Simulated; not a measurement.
# 2H-TaOSe monolayer in a perpendicular field, part 2 of 2

Wanted: the out-of-plane response of the 2H-TaOSe monolayer. A positive field points along +c.

Plane-wave DFT, PBE-D3(BJ), built-in PAW.

So far. Step 2 (Relaxing the slab): The lattice constant a goes from 3.247 to 3.193 Å.

## (3) Single point, field 0

A sawtooth potential applies the field, turning back in the middle of the vacuum. With the dipole correction the typed value is the field outside the slab. The induced dipole is small, so the SCF threshold is tight.

The cell differs from the one that the last finished run ended in (c 37.382 → 20.843 Å).

The input, input.yaml:

```yaml
crystal:
  lattice:
    - [3.1931525601, 0.0, 0.0]
    - [-1.5965762801, 2.7653512352, 0.0]
    - [0.0, 0.0, 20.8430372495]
  atoms:
    - { symbol: Se, position: [0.3333333333, 0.6666666667, 0.4317988733], spin: 0.02 }
    - { symbol: Ta, position: [0.0, 0.0, 0.5187917446], spin: 0.18 }
    - { symbol: O, position: [0.3333333333, 0.6666666667, 0.5682011267], spin: 0.07 }
magnetization:
  spin_polarized: true
kpoints:
  mp_grid: { grid: [18, 18, 1] }
  band_path:
    path: [[0, 0, 0], [0.5, 0, 0], [0.33333333, 0.33333333, 0], [0, 0, 0]]
    npoints: 16
hamiltonian:
  xc: pbe
  dispersion: d3bj
scf:
  occupations: { method: fermi_dirac, width: 0.02585 }
  convergence: { dr2_threshold: 1.0e-10 }
efield:
  axis: 3
  dipole_correction: true
  ramp_position: 0.97
  ramp_width: 0.06
  amplitude: 0
output:
  dos: { projected: true, e_range: [-6, 5] }
  write_potential: true
  write_density: true
  volumetric_format: npy
  elf: true
```

Started as:

```sh
> dft run input.yaml --threads 2 --pin off --max-ram 3072MiB --backend cpu --events-out ev --progress --plain --runs-dir out
```

Numbers of over 12 decimals in the logs are rounded to 6 here.

The log of the run:

```text
[...]
Crystal: 3 atoms, lattice volume = 184.048 Å³
Basis set: ecut = 420 eV, 3645 PW (Γ)
Bands: 22, of which v1, the nominal top of the filled ones, is band 18 counted from 1 (17 counted from 0)
Symmetry: 6 space group operations
k-points: 37 of 324 (time reversal used)
[...]
Starting moments: Σ|m| = 0.27 μB on 3 of 3 sites
[...]
SCF iter   1: F=—  HF=-15968.176081 eV  |F-HF|=—  |Δ(HF+E_count)|=         —  Δρ=1.71e-2 (↑1.66e-2 ↓1.71e-2)  dr2=2.68e0  dr2_m=2.67e-3  M=0.296 μB ∫|m|=0.297 μB  β_m=1.00  ethr=3.10e-3  p=0.000 e·Å  D=1.34e-6 V/Å  ΔV_dip=-0.00 eV  dr2_dipole=2.10e-2  V_vac-E_F(+/−)=5.76/5.76 eV  ⟨swp⟩=9.6  Hψ=9298  notcnv=0
[...]
efield: sawtooth ramp at fractional position 0.9700 (set: `efield.ramp_position`, or a place that a band, a saddle search or an elastic batch's reference lends), width 0.0600; the density the first Hamiltonian is built on has a dipole p = 0.000 e·Å; the dipole correction subtracts the counter field D = 1.34e-6 V/Å, which shifts the + side's vacuum level by -0.00 eV against the − side's; the planar-averaged density in the ramp window peaks in size at 7.1e-6 e/Å³
[...]
SCF iter   2: F=—  HF=-15969.758860 eV  |F-HF|=—  |Δ(HF+E_count)|=    1.58e0  Δρ=9.70e-3 (↑9.70e-3 ↓9.60e-3)  dr2=8.29e-1  dr2_m=5.44e-3  M=0.487 μB ∫|m|=0.489 μB  β_m=0.47  ethr=3.10e-3  p=-0.005 e·Å  D=-4.55e-3 V/Å  ΔV_dip=0.09 eV  dr2_dipole=7.89e-3  V_vac-E_F(+/−)=5.32/5.23 eV  ⟨swp⟩=2.1  Hψ=3176  notcnv=0  defer=12
density mixer auto → msr1: a metal under ldos (density of states about μ 1.04 of a free-electron gas's, 12 screened modes)
SCF iter   3: F=—  HF=-15971.299044 eV  |F-HF|=—  |Δ(HF+E_count)|=    1.54e0  Δρ=4.85e-3 (↑4.45e-3 ↓4.85e-3)  dr2=7.17e-2  dr2_m=2.10e-3  M=0.604 μB ∫|m|=0.611 μB  β_m=0.64  ethr=2.37e-3  p=-0.004 e·Å  D=-4.29e-3 V/Å  ΔV_dip=0.09 eV  dr2_dipole=1.06e-3  V_vac-E_F(+/−)=4.96/4.87 eV  ⟨swp⟩=3.3  Hψ=2853  notcnv=0  defer=12
[...]
SCF iter  13: F=-15971.372271 eV  HF=-15971.372271 eV  |F-HF|=1.64e-11  |Δ(HF+E_count)|=   1.56e-9  Δρ=4.76e-8 (↑4.35e-8 ↓4.76e-8)  dr2=2.18e-11  dr2_m=4.73e-13  M=0.652 μB ∫|m|=0.661 μB  ethr=1.00e-12  p=-0.021 e·Å  D=-2.08e-2 V/Å  ΔV_dip=0.43 eV  dr2_dipole=3.78e-12  V_vac-E_F(+/−)=5.40/4.97 eV  ⟨swp⟩=3.5  Hψ=5647  notcnv=0
SCF 1 converged in 13 iterations: F = -15971.372271 eV  dr2 = 2.18e-11
[...]
NSCF: frozen V_eff on 49 k-points
efield: sawtooth ramp at fractional position 0.9700 (kept from the solve that this one continues, or follows in the run), width 0.0600; the density the first Hamiltonian is built on has a dipole p = -0.021 e·Å; the dipole correction subtracts the counter field D = -2.08e-2 V/Å, which shifts the + side's vacuum level by +0.43 eV against the − side's; the planar-averaged density in the ramp window peaks in size at 7.6e-6 e/Å³
SCF converged after 13 iterations
Magnetization: 0.6521 μB (17.8260 up, 17.1740 down)
Absolute magnetization: 0.6607 μB (∫|ρ↑−ρ↓|, with the PAW one-centre terms)
[...]
Per-site moments (μB) at R_I (Å): [(0.017404, 1.066647), (0.198252, 0.871080), (0.073921, 0.871080)]
Free energy (F): -15971.372271 eV
[...]
Internal energy: -15971.368712 eV  (E = F + TS)
E sigma→0 (E₀):  -15971.370492 eV
Entropy (-TS):   -0.003559 eV (-1.186 meV/atom)
Fermi energy:    -0.473271 eV
Dipole field:    D = -0.020753 V/Å  (p = -0.021108 e·Å, saw-weighted, corrected)
Work function:   Φ+ = 5.4016 eV   Φ− = 4.9691 eV
Levels:          The Fermi level and band energies are counted from a zero that moves with the ramp; work functions are not
[...]
--- Band table (eV; the first three rows and the last of 74) ---
  k-point 0 ↑: bands = [... 14 lower, -3.6365, -1.2734, -1.2734, 0.3871, 2.6558, 2.9524, 2.9524, 3.0007]
  k-point 1 ↑: bands = [... 14 lower, -3.5892, -1.4655, -1.3199, 0.3796, 2.5144, 2.8076, 2.8745, 3.1325]
  k-point 2 ↑: bands = [... 14 lower, -3.4786, -1.9483, -1.4378, 0.2424, 2.4100, 2.5577, 2.7753, 3.3818]
  k-point 36 ↓: bands = [... 14 lower, -5.0118, -4.3408, -2.6694, -0.2925, 1.9534, 3.2315, 4.4558, 4.5873]
```

Wall time 22 s (2 threads of Intel Xeon at 2.60GHz (Ice Lake), shared host); peak memory 0.72 GiB.

Numbers from this step:

| Quantity | Value |
| --- | --- |
| energy at zero smearing | -15971.3705 eV |
| total moment | 0.6521 μB |
| site moments | 0.01740, 0.1983, 0.07392 μB |
| work function, upper face | 5.402 eV |
| work function, lower face | 4.969 eV |
| dipole along the normal | -0.02111 e·Å |
| step between the vacuum levels | 0.4325 eV |

Running mean over a fixed 2.8 Å (it still follows the layers) of the planar mean; the ramp of the sawtooth is left out. Table of electron's electrostatic potential energy less the Fermi level by z:

z (Å), electron's electrostatic potential energy less the Fermi level (eV) and a bar from the least value:
```
      3.0        5.0 #############################
      3.5        5.0 #############################
      4.0        5.0 #############################
      4.5        5.0 #############################
      5.0        5.0 #############################
      5.5        5.0 #############################
      6.0        4.9 #############################
      6.5        4.7 #############################
      7.0        3.9 ###########################
      7.5        2.2 ########################
      8.0        0.3 #####################
      8.5       -1.5 #################
      9.0       -3.9 #############
      9.5       -7.4 ######
     10.0       -9.8 ##
     10.5      -10.7 
     11.0      -10.4 #
     11.5       -8.7 ####
     12.0       -5.5 ##########
     12.5       -1.3 ##################
     13.0        2.0 ########################
     13.5        4.4 ############################
     14.0        5.2 ##############################
     14.5        5.4 ##############################
     15.0        5.4 ##############################
     15.5        5.4 ##############################
     16.0        5.4 ##############################
     16.5        5.4 ##############################
     17.0        5.4 ##############################
     17.5        5.4 ##############################
```

The density of states has structure finer than the step of the table below, so its rows give means over 0.25 eV, whole bins alone (the curve runs from -6 to 1.99 eV). Peaks (eV: height): total -5.200: 6.53, -5.040: 7.91, -2.250: 10.9, -2.170: 8.61, -0.430: 6.05, 0.090: 5.12, 0.180: 5.57; up -5.810: 2.61, -5.200: 5.12, -4.510: 1.72, -2.470: 2.75, -2.250: 9.43, -0.430: 6.05; down -5.420: 2.44, -5.040: 6.38, -4.680: 1.86, -2.830: 1.48, -2.170: 7.68, 0.090: 4.89, 0.180: 5.36.

Density of states against energy, zero at the Fermi level; means over each step; values in states/eV a cell:

```
energy (eV)    total      up     down
      -5.75     3.14    1.92     1.22
      -5.50     3.45    1.54     1.90
      -5.25     4.00    2.48     1.52
      -5.00     4.33    1.43     2.90
      -4.75     1.94   0.834     1.11
      -4.50     1.86   0.958    0.899
      -4.25     1.41   0.593    0.816
      -4.00    0.762   0.367    0.394
      -3.75    0.796   0.397    0.399
      -3.50    0.719   0.364    0.356
      -3.25    0.757   0.402    0.355
      -3.00     1.57   0.852    0.722
      -2.75    0.877   0.329    0.548
      -2.50     2.54    1.51     1.03
      -2.25     4.78    2.38     2.40
      -2.00     1.34   0.563    0.778
      -1.75     1.08   0.551    0.525
      -1.50     1.59   0.898    0.696
      -1.25     1.43   0.612    0.815
      -1.00    0.817   0.376    0.441
      -0.75    0.539   0.221    0.318
      -0.50     2.10    2.09   0.0106
      -0.25    0.808   0.751   0.0565
       0.00     2.09   0.251     1.84
       0.25     1.70   0.193     1.51
       0.50    0.435   0.176    0.259
       0.75    0.420   0.223    0.197
       1.00    0.191  0.0144    0.176
       1.25    0.184       0    0.184
       1.50  0.00123       0  0.00123
       1.75        0       0        0
```

Projected DOS per atom over height of the atomic layer and energy from the Fermi level. Layers: Se Ta O from below.

Ten even steps from '_' (0.00 states/eV) to '@' (3.02 states/eV), each cell a mean:
```
______
______
______
______
__..__
__++..
__==__
__..__
....__
--..__
::..__
##::::
==__..
::____
..____
..____
..____
::__::
..__--
..--@@
::::++
..::--
```
Columns: height of the atomic layer (Å) from 9 to 11.8 (not evenly spaced); rows upwards: energy from the Fermi level (eV) from -5.96 to 1.96.

Projected DOS per atom, spin up over height of the atomic layer and energy from the Fermi level. Layers: Se Ta O from below.

Ten even steps from '_' (0.00 states/eV) to '@' (1.44 states/eV), each cell a mean:
```
______
______
______
______
______
__..__
..%%..
__..__
....__
--::__
::..__
##::::
++....
::____
..____
..____
..____
::__::
..__--
::--@@
::::++
::--++
```
Columns: height of the atomic layer (Å) from 9 to 11.8 (not evenly spaced); rows upwards: energy from the Fermi level (eV) from -5.96 to 1.96.

Projected DOS per atom, spin down over height of the atomic layer and energy from the Fermi level. Layers: Se Ta O from below.

Values in states/eV, 22 rows by 3 columns, each cell a mean:
```
0.00 0.00 0.00
0.00 0.03 0.02
0.01 0.11 0.05
0.01 0.14 0.05
0.04 0.36 0.08
0.14 1.34 0.27
0.00 0.00 0.00
0.11 0.14 0.01
0.29 0.24 0.01
0.47 0.24 0.04
0.34 0.15 0.04
1.21 0.29 0.40
0.55 0.12 0.18
0.47 0.12 0.16
0.23 0.07 0.06
0.24 0.06 0.08
0.23 0.04 0.17
0.33 0.07 0.46
0.19 0.16 0.65
0.30 0.58 1.58
0.40 0.46 0.87
0.23 0.27 0.41
```
Columns: height of the atomic layer (Å) from 9 to 11.8 (not evenly spaced); rows upwards: energy from the Fermi level (eV) from -5.96 to 1.96.

Deep bands are left out, so band numbers here count from the lowest band kept and differ from the log's. Electronic bands along the path, in eV, zero at the Fermi level; # counts the bands kept:

```
  point  up #5  up #6  up #7  up #8  down #5  down #6  down #7  down #8
      Γ  -0.80  -0.80   0.86   3.13    -0.60    -0.60     1.36     3.40
halfway  -2.48  -1.27  -0.23   2.42    -2.42    -1.13     0.26     2.62
      M  -2.25  -1.35  -0.64   2.67    -2.17    -1.27    -0.11     2.97
halfway  -2.87  -2.25  -0.33   2.37    -2.74    -2.17     0.21     2.73
      K  -3.95  -2.27  -0.43   2.04    -3.87    -2.20     0.18     2.43
halfway  -2.59  -1.84  -0.29   2.40    -2.50    -1.72     0.21     2.65
      Γ  -0.80  -0.80   0.86   3.13    -0.60    -0.60     1.36     3.40
```

Spin density in the ca plane at fractional y = 0.667, with atoms of Se and O within 0.2 Å of it.

Ten even steps from '0' (-0.31 × 1e-2 e/Å³) to '9' (9.28 × 1e-2 e/Å³), each cell a mean:
```
00000000000000000000001377310000000000000000
00000000000000000000001378310000000000000000
00000000000000000000001254110000000000000000
00000000000000000000000111122100000000000000
00000000000000000000000000487200000000000000
00000000000000000000000000498200000000000000
00000000000000000000000110132100000000000000
00000000000000000000001243100000000000000000
```
Columns run along c (16.0 Å, from fractional 0.09 to 0.86 of the cell), rows up along a (3.2 Å). Atoms in or near the plane, at fractional coordinates: Se at (0.43, 0.33), O at (0.57, 0.33).

Valence density in the ca plane at fractional y = 0.667, with atoms of Se and O within 0.2 Å of it. It is the smooth field of the valence electrons, not physical close to the nuclei.

Values in e/Å³, 5 rows by 16 columns, each cell a mean:
```
 0  0  0  0  0  0  0  1  0  0  0  0  0  0  0  0
 0  0  0  0  0  0  0  0  0  0  0  0  0  0  0  0
 0  0  0  0  0  6  3  0  3  1  0  0  0  0  0  0
 0  0  0  0  0 11  6  0  4  1  0  0  0  0  0  0
 0  0  0  0  0  1  1  0  1  0  0  0  0  0  0  0
```
Columns run along c (16.0 Å, from fractional 0.16 to 0.93 of the cell), rows up along a (3.2 Å). Atoms in or near the plane, at fractional coordinates: Se at (0.43, 0.33), O at (0.57, 0.33).

Electrostatic potential energy in the ca plane at fractional y = 0.667, with atoms of Se and O within 0.2 Å of it. With pseudopotentials it is smooth inside the atoms' cores, unlike the true potential.

Ten even steps from '0' (-22 eV) to '9' (5 eV), each cell a mean:
```
99999999999999999988876311368999999999999999
99999999999999999988886300368999999999999999
99999999999999999875566533578999999999999999
99999999999999998611015766423899999999999999
99999999999999998314412776000499999999999999
99999999999999998315512776000399999999999999
99999999999999998611115766412799999999999999
99999999999999999864456544578999999999999999
```
Columns run along c (16.0 Å, from fractional 0.09 to 0.86 of the cell; values clipped at the 3rd and 97th percentile), rows up along a (3.2 Å). Atoms in or near the plane, at fractional coordinates: Se at (0.43, 0.33), O at (0.57, 0.33).

The work function of the upper face is 5.40 eV.

## (4) Atoms held, field 0.1 V/Å

Edit input.yaml of step 3 so:

```diff
@@ -27,5 +27,4 @@
   ramp_width: 0.06
-  amplitude: 0
+  amplitude: 0.1
 output:
-  dos: { projected: true, e_range: [-6, 5] }
   write_potential: true
@@ -33,2 +32 @@
   volumetric_format: npy
-  elf: true
```

The log of the run:

```text
[...]
Crystal: 3 atoms, lattice volume = 184.048 Å³
Basis set: ecut = 420 eV, 3645 PW (Γ)
Bands: 22, of which v1, the nominal top of the filled ones, is band 18 counted from 1 (17 counted from 0)
Symmetry: 6 space group operations
k-points: 37 of 324 (time reversal used)
[...]
Starting moments: Σ|m| = 0.27 μB on 3 of 3 sites
[...]
k-point 0 ↑: bands = [... 14 lower, -3.6665, -1.2984, -1.2984, 0.3665, 2.6412, 2.9313, 2.9313, 2.9735]
  k-point 1 ↑: bands = [... 14 lower, -3.6194, -1.4905, -1.3450, 0.3591, 2.4974, 2.7817, 2.8504, 3.1084]
  k-point 2 ↑: bands = [... 14 lower, -3.5091, -1.9738, -1.4634, 0.2222, 2.3811, 2.5431, 2.7506, 3.3584]
  k-point 36 ↓: bands = [... 14 lower, -5.0377, -4.3655, -2.6966, -0.3162, 1.9341, 3.2009, 4.4260, 4.5655]
[key lines of the parts left out:]
SCF converged after 13 iterations
Magnetization: 0.6519 μB (17.8260 up, 17.1740 down)
Free energy (F): -15971.371256 eV
Fermi energy:    -0.493128 eV
Dipole field:    D = 0.000782 V/Å  (p = 0.000796 e·Å, saw-weighted, corrected)
```

It took 21 s on 2 threads; peak memory 0.72 GiB.

The dipole is 8.0e-4 e·Å, 0.0219 e·Å from its value without field.

## (5) Single point, field -0.1 V/Å

Edit input.yaml of step 4 so:

```diff
@@ -27,3 +27,3 @@
   ramp_width: 0.06
-  amplitude: 0.1
+  amplitude: -0.1
 output:
```

The log of the run:

```text
[...]
Crystal: 3 atoms, lattice volume = 184.048 Å³
Basis set: ecut = 420 eV, 3645 PW (Γ)
Bands: 22, of which v1, the nominal top of the filled ones, is band 18 counted from 1 (17 counted from 0)
Symmetry: 6 space group operations
k-points: 37 of 324 (time reversal used)
[...]
Starting moments: Σ|m| = 0.27 μB on 3 of 3 sites
[...]
k-point 0 ↑: bands = [... 14 lower, -3.6072, -1.2492, -1.2492, 0.4067, 2.6650, 2.9728, 2.9728, 3.0274]
  k-point 1 ↑: bands = [... 14 lower, -3.5598, -1.4412, -1.2955, 0.3993, 2.5271, 2.8327, 2.8979, 3.1561]
  k-point 2 ↑: bands = [... 14 lower, -3.4487, -1.9234, -1.4129, 0.2618, 2.4352, 2.5709, 2.7993, 3.4046]
  k-point 36 ↓: bands = [... 14 lower, -4.9865, -4.3167, -2.6427, -0.2695, 1.9720, 3.2614, 4.4848, 4.6084]
[key lines of the parts left out:]
SCF converged after 13 iterations
Magnetization: 0.6522 μB (17.8261 up, 17.1739 down)
Free energy (F): -15971.375476 eV
Fermi energy:    -0.454079 eV
Dipole field:    D = -0.042269 V/Å  (p = -0.042992 e·Å, saw-weighted, corrected)
```

Wall time 21 s (2 threads); peak memory 0.72 GiB.

The dipole is -0.0430 e·Å, -0.0219 e·Å from its value without field.

## (6) Response, atoms held

This step: plane-wave DFT, PBE-D3(BJ), built-in PAW; response to a field along the normal, atoms held.

The dipoles give the slope, and the difference of two potentials shows where the field is screened.

This step gave:

- equivalent conductor thickness p/(ε₀AE): 4.487 Å
- distance between the outer atoms: 2.843 Å

Dipole of the cell against applied field:

```
applied field (V/Å)  dipole of the cell (e·Å)
            -0.1000                   -0.0430
             0.0000                   -0.0211
             0.1000                    8.0e-4
```

The total moment stays at 0.652 μB for applied field from -0.1 to 0.1 V/Å.

Local field over the applied field, running mean. From the potentials at -0.1 and 0.1 V/Å; running mean over 2.5 Å. Table of local field over applied field by z:

z (Å), local field over applied field and a bar:
```
     4.05      1.000 ##############################
     4.49      0.999 ##############################
     4.92      0.997 ##############################
     5.36      0.991 ##############################
     5.79      0.978 #############################
     6.22      0.945 ############################
     6.66      0.877 ##########################
     7.09      0.763 #######################
     7.53      0.618 ##################
     7.96      0.463 #############
     8.40      0.304 ########
     8.83      0.167 ####
     9.26      0.086 #
     9.70      0.055 
    10.13      0.045 
    10.71      0.079 #
    11.15      0.148 ###
    11.58      0.248 ######
    12.01      0.373 ##########
    12.45      0.522 ###############
    12.88      0.675 ####################
    13.32      0.806 ########################
    13.75      0.906 ###########################
    14.18      0.963 #############################
    14.62      0.986 ##############################
    15.05      0.995 ##############################
    15.49      0.999 ##############################
    15.92      1.000 ##############################
    16.36      1.000 ##############################
    16.79      1.000 ##############################
```

Electrons, planar mean, per unit field. Induced electron density against z:

```
z (Å)  induced electron density (e/Å³ per V/Å)
  4.5                                   4.2e-6
  5.0                                   1.5e-5
  5.5                                   5.0e-5
  6.0                                   1.6e-4
  6.5                                   4.7e-4
  7.0                                  0.00124
  7.5                                  0.00272
  8.0                                  0.00362
  8.5                                  0.00157
  9.0                                  0.00100
  9.5                                   7.5e-4
 10.0                                 -0.00145
 10.5                                  -3.1e-4
 11.0                                   6.1e-4
 11.5                                 -0.00182
 12.0                                 -0.00165
 12.5                                 -0.00362
 13.0                                 -0.00211
 13.5                                  -7.8e-4
 14.0                                  -2.5e-4
 14.5                                  -7.1e-5
 15.0                                  -1.9e-5
 15.5                                  -4.9e-6
 16.0                                  -1.3e-6
 16.5                                  -2.9e-7
```

By hand: between -0.1 and 0.1 V/Å the dipole changes by 0.04379 e·Å, a slope of 0.2189 e·Å²/V. A perfect conductor of thickness t has p = ε₀AEt, so t = 180.95 × 0.2189 / 8.830 = 4.49 Å (e/ε₀ = 180.95 V·Å, A in Å²).

The induced dipole is that of a conductor 4.49 Å thick.

## (7) Results

| Property | Result |
| --- | --- |
| gap without field | none |
| work function, upper face | 5.40 eV |
| step between the vacuum levels | 0.433 eV |
| equivalent conductor thickness, atoms held | 4.49 Å |

**Reading.** The induced dipole equals that of a perfect conductor 4.49 Å thick, while the outer atoms lie 2.84 Å apart. The two faces differ: the vacuum level above lies 0.43 eV higher than the one below. There is no gap over 0.03 eV, with or without the field. For an open d or f shell that can be the fault of a semilocal functional without a Hubbard term. The magnetic order is the one reached from the typed start; other orders were not compared. Spin-orbit coupling is left out, which matters for the bands of elements this heavy.

[Logs are printed without paths, hosts, clocks, repeated set-up lines and the standing remarks that a program may print on its own settings, such as how far it seeks lower states.]

[Hosts, paths, dates, database ids (printed as entryN), source tags and the programs' standing remarks are cut or masked in the printed files.]

[Maps of the electrostatic potential energy from the program leave out the sawtooth potential of an applied field or a dipole correction, so their vacuum need not be flat; planar profiles and work functions include it.]
